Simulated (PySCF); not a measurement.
Gas-phase reaction: InCl3 + 2 H ⇌ InH2Cl + 2 Cl

Method: PySCF energies (xtb for GFN2) plus ideal-gas RRHO corrections (1 bar). † marks an energy on the PBE0/def2-TZVP geometry and frequencies; other levels use their own. Open shells (unrestricted): H (multiplicity 2), Cl (multiplicity 2); the rest are closed-shell singlets. GFN2 has no spin-polarisation term. Spin-orbit splitting is ignored; it lowers the true energy and changes the entropy of Cl. B3LYP is the form with VWN-RPA correlation. In: scalar-relativistic def2 core potential, no spin-orbit coupling. InH2Cl: computed as isolated molecules; such fragments, hydroxides, amides, oligomers or adducts are transient or little studied in the gas.

| level | ΔH°(298 K), kJ |
|---|---|
| B3LYP/def2-TZVP† | 138 |
| GFN2-xTB | ? |
| M06-2X/def2-TZVP† | ? |
| PBE0/def2-SVP† | 183 |
| PBE0/def2-TZVP | ? |
| ωB97M-V/def2-TZVP† | 178 |

Problem. Complete the blanks.

Solution. 
- GFN2-xTB, ΔH°(298 K), kJ: 106
- M06-2X/def2-TZVP†, ΔH°(298 K), kJ: 202
- PBE0/def2-TZVP, ΔH°(298 K), kJ: 186
